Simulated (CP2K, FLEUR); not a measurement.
A CP2K input for a self-consistent single point of Ta3N (P1, 4 atoms in the cell) (DFT PBEsol, GPW, DZVP-MOLOPT-SR-GTH basis, GTH-PBE potentials (GTH_POTENTIALS)):

```
&GLOBAL
  PROJECT run
  RUN_TYPE ENERGY_FORCE
  PRINT_LEVEL MEDIUM
&END GLOBAL
&FORCE_EVAL
  METHOD Quickstep
  STRESS_TENSOR ANALYTICAL
  &DFT
    BASIS_SET_FILE_NAME BASIS_MOLOPT
    POTENTIAL_FILE_NAME GTH_POTENTIALS
    &QS
      METHOD GPW
      EPS_DEFAULT 1E-11
    &END QS
    &MGRID
      CUTOFF 500
      REL_CUTOFF 50
      NGRIDS 5
    &END MGRID
    &SCF
      SCF_GUESS ATOMIC
      EPS_SCF 1E-7
      MAX_SCF 100
      ADDED_MOS 8
      &DIAGONALIZATION
        ALGORITHM STANDARD
      &END DIAGONALIZATION
      &MIXING
        METHOD BROYDEN_MIXING
        ALPHA 0.3
        NBUFFER 10
        BETA 1
      &END MIXING
      &SMEAR ON
        METHOD FERMI_DIRAC
        ELECTRONIC_TEMPERATURE [K] 1160.45
      &END SMEAR
    &END SCF
    &KPOINTS
      SCHEME MACDONALD 8 8 3 0.0625 0.0625 0
    &END KPOINTS
    &XC
      &XC_FUNCTIONAL
        &PBE
          PARAMETRIZATION PBESOL
        &END PBE
      &END XC_FUNCTIONAL
    &END XC
    &PRINT
      &MO
        EIGENVALUES T
        OCCUPATION_NUMBERS T
        NDIGITS 8
        FILENAME mo
        &EACH
          QS_SCF 0
        &END EACH
        ADD_LAST NUMERIC
      &END MO
      &MULLIKEN ON
      &END MULLIKEN
    &END PRINT
  &END DFT
  &SUBSYS
    &CELL
      A 3.03222000 0.00000000 0.00000000
      B -1.51611000 2.62598000 0.00000000
      C 0.00000000 0.00000000 7.52414000
      PERIODIC XYZ
    &END CELL
    &COORD
      SCALED
      Ta       0.02740100    -0.00592900     0.49389200
      Ta       0.33015900     0.67041600     0.16699700
      Ta       0.65329700     0.31095500     0.83412900
      N       -0.01085700     0.02455700     0.00498200
    &END COORD
    &KIND Ta
      BASIS_SET DZVP-MOLOPT-SR-GTH
      POTENTIAL GTH-PBE-q13
    &END KIND
    &KIND N
      BASIS_SET DZVP-MOLOPT-SR-GTH
      POTENTIAL GTH-PBE-q5
    &END KIND
  &END SUBSYS
  &PRINT
    &FORCES ON
    &END FORCES
    &STRESS_TENSOR ON
    &END STRESS_TENSOR
  &END PRINT
&END FORCE_EVAL
```

Give the FLEUR input for the same structure, mesh, smearing and functional.

One input that does it (others would too):

Input of the input generator:

```
Ta3N crystal
&input film=f /
3.0322202599 -0.0000000603 0.0000000000
-1.5161100777 2.6259798051 0.0000000000
0.0000000000 0.0000000000 7.5241400000
1.8897261246
1.0 1.0 1.0

4
73 0.0274010000 -0.0059290000 0.4938920000
73 0.3301590000 0.6704160000 0.1669970000
73 0.6532970000 0.3109550000 0.8341290000
7 -0.0108570000 0.0245570000 0.0049820000

&comp jspins=1 /
&exco xctyp='PBEs' /
&kpt div1=8 div2=8 div3=3 gamma=t /
&end /
```

```xml
<?xml version="1.0" encoding="UTF-8" standalone="no"?>
<fleurInput fleurInputVersion="0.39">
   <comment>
      Ta3N crystal                                                                                        
   </comment>
   <calculationSetup>
      <cutoffs Kmax="4.5" Gmax="13.5" GmaxXC="13.5" numbands="0"/>
      <scfLoop itmax="60" minDistance="0.00001" maxIterBroyd="25" imix="Anderson" alpha="0.05" precondParam="0.0" spinf="2.0"/>
      <coreElectrons ctail="T" frcor="F" kcrel="0" coretail_lmax="0"/>
      <xcFunctional name="PBEs" relativisticCorrections="F"/>
      <magnetism jspins="1"/>
      <soc l_soc="F" theta="0.0" phi="0.0" spav="F"/>
      <expertModes spex="0" secvar="F"/>
      <geometryOptimization l_f="T" forcealpha="1.0" forcemix="BFGS" epsdisp="0.00001" epsforce="0.00001"/>
      <ldaU l_linMix="F" mixParam="0.05" spinf="1.0"/>
   </calculationSetup>
   <cell>
      <bzIntegration valenceElectrons="86.0" mode="hist" fermiSmearingEnergy="0.00367493">
         <kPointListSelection listName="default-1"/>
         <!-- k-points included here -->
         <xi:include xmlns:xi="http://www.w3.org/2001/XInclude" href="kpts.xml"> </xi:include>
      </bzIntegration>
      <!-- symmetry operations included here -->
      <xi:include xmlns:xi="http://www.w3.org/2001/XInclude" href="sym.xml"> </xi:include>
      <bulkLattice scale="1.0">
         <bravaisMatrix>
            <row-1>    5.7300658406744311    -0.0000001139504853     0.0000000000000000</row-1>
            <row-2>   -2.8650328215990259     4.9623826403694862     0.0000000000000000</row-2>
            <row-3>    0.0000000000000000     0.0000000000000000    14.2185639231478440</row-3>
         </bravaisMatrix>
      </bulkLattice>
   </cell>
   <atomSpecies>
      <species name="Tantalum (Ta)" element="Ta" atomicNumber="73">
         <mtSphere radius="2.35" gridPoints="811" logIncrement="0.016"/>
         <atomicCutoffs lmax="10" lnonsphr="8"/>
         <electronConfig flipSpins="F">
            <coreConfig>(1s1/2) (2s1/2) (2p1/2) (2p3/2) (3s1/2) (3p1/2) (3p3/2) (4s1/2) (3d3/2) (3d5/2) (4p1/2) (4p3/2) (4d3/2) (4d5/2)</coreConfig>
            <valenceConfig>(5s1/2) (5p1/2) (5p3/2) (6s1/2) (4f5/2) (4f7/2) (5d3/2) (5d5/2)</valenceConfig>
            <stateOccupation state="(5d3/2)" spinUp="0.6" spinDown="0.6"/>
            <stateOccupation state="(5d5/2)" spinUp="0.9" spinDown="0.9"/>
         </electronConfig>
         <energyParameters s="6" p="6" d="5" f="5"/>
         <lo type="SCLO" l="0" n="5" eDeriv="0"/>
         <lo type="SCLO" l="1" n="5" eDeriv="0"/>
         <lo type="SCLO" l="3" n="4" eDeriv="0"/>
      </species>
      <species name="Nitrogen (N)" element="N" atomicNumber="7">
         <mtSphere radius="1.32" gridPoints="457" logIncrement="0.023"/>
         <atomicCutoffs lmax="6" lnonsphr="4"/>
         <electronConfig flipSpins="F">
            <coreConfig>(1s1/2)</coreConfig>
            <valenceConfig>(2s1/2) (2p1/2) (2p3/2)</valenceConfig>
            <stateOccupation state="(2p1/2)" spinUp="0.5" spinDown="0.5"/>
            <stateOccupation state="(2p3/2)" spinUp="1.0" spinDown="1.0"/>
         </electronConfig>
         <energyParameters s="2" p="2" d="3" f="4"/>
      </species>
   </atomSpecies>
   <atomGroups>
      <atomGroup species="Tantalum (Ta)">
         <relPos label="                   1">.0274010000 -.0059290000 .4938920000</relPos>
         <force calculate="T" relaxXYZ="TTT"/>
      </atomGroup>
      <atomGroup species="Tantalum (Ta)">
         <relPos label="                   2">.3301590000 -.3295840000 .1669970000</relPos>
         <force calculate="T" relaxXYZ="TTT"/>
      </atomGroup>
      <atomGroup species="Tantalum (Ta)">
         <relPos label="                   3">-.3467030000 .3109550000 -.1658710000</relPos>
         <force calculate="T" relaxXYZ="TTT"/>
      </atomGroup>
      <atomGroup species="Nitrogen (N)">
         <relPos label="                   4">-.0108570000 .0245570000 .0049820000</relPos>
         <force calculate="T" relaxXYZ="TTT"/>
      </atomGroup>
   </atomGroups>
   <output dos="F" band="F" slice="F">
      <checks vchk="F" cdinf="F"/>
      <bandDOS minEnergy="-.5*Htr" maxEnergy="0.5*Htr" sigma="0.015" storeEVData="T"/>
      <vacuumDOS vacdos="F" integ="F" star="F" nstars="0" locx1="0.0" locy1="0.0" locx2="0.0" locy2="0.0" nstm="0" tworkf="0.0"/>
      <unfoldingBand unfoldBand="F" supercellX="1" supercellY="1" supercellZ="1"/>
      <plotting iplot="0" polar="F">
         <plot TwoD="T" vec1="  1.0  0.0  0.0" vec2="  0.0  1.0  0.0" vec3="  0.0  0.0  1.0" zero="  0.0  0.0  0.0" file="plot"/>
      </plotting>
      <chargeDensitySlicing numkpt="0" minEigenval="0.0" maxEigenval="0.0" nnne="0" pallst="F"/>
      <specialOutput eonly="F"/>
      <magneticCircularDichroism mcd="F" energyLo="-10.0" energyUp="0.0"/>
   </output>
  <!-- We include the file relax.xml here to enable relaxations (see documentation) -->
  <xi:include xmlns:xi="http://www.w3.org/2001/XInclude" href="relax.xml"> <xi:fallback/> </xi:include>
</fleurInput>
```

Basis settings and potentials, where a program has them, do not carry over. This input uses DFT, PBEsol, all-electron FLAPW (FLEUR), scalar-relativistic valence.

The starting cell comes from a database of computed structures (which also holds hypothetical and non-ambient phases and stackings), without a prior relaxation at this level. Its atoms were displaced at random from the sites of space group no. 164.
